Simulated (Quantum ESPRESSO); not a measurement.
## Quadrupole interaction in K2LiTlF6

```xyz
10
Lattice="0.0000 4.2648 4.2648 4.2648 0.0000 4.2648 4.2648 4.2648 0.0000" Properties=species:S:1:pos:R:3 pbc="T T T"
K      6.3971     6.3971     6.3971
K      2.1324     2.1324     2.1324
Li     4.2648     4.2648     4.2648
Tl     0.0000     0.0000     0.0000
F      2.1897     4.2648     4.2648
F      6.3398     4.2648     4.2648
F      4.2648     2.1897     4.2648
F      4.2648     6.3398     4.2648
F      4.2648     4.2648     2.1897
F      4.2648     4.2648     6.3398
```
The geometry is a computed Materials Project entry, not a measured one. It is K2LiTlF6 in Fm-3m; whether this form has been observed was not checked. Stability against distortions was not tested.

Principal values are ordered |Vxx| ≤ |Vyy| ≤ |Vzz|, η = (Vxx − Vyy)/Vzz, and C_Q = eQVzz/h is given by its size. Cores are frozen. Against all-electron runs on small test molecules, this scheme's |Vzz| missed by −6 to +4 % (−29 % in KF) on F.

Quadrupole moments taken as inputs (sizes, barn, from the tables of PySCF and pymatgen): ³⁹K 0.0585, ⁷Li 0.0401.

### Question
What do the calculations give at each independent site (field gradients by PBE PAW (JTH datasets; density from pw.x of a modified build of Quantum ESPRESSO, gradients reconstructed from it by a script), 22.5 Ha, k-mesh 5×5×5 through Γ)?

### Answer
```tsv
site	site symmetry	Vzz (a.u.)	η_Q	∣C_Q∣ (MHz)
K (atoms 1, 2)	-43m	0	–	0 (³⁹K)
Li (atom 3)	m-3m	0	–	0 (⁷Li)
Tl (atom 4)	m-3m	0	–	–
F (atoms 5, 6, 7, 8, 9, 10)	4mm	1.085	0.00	–
```
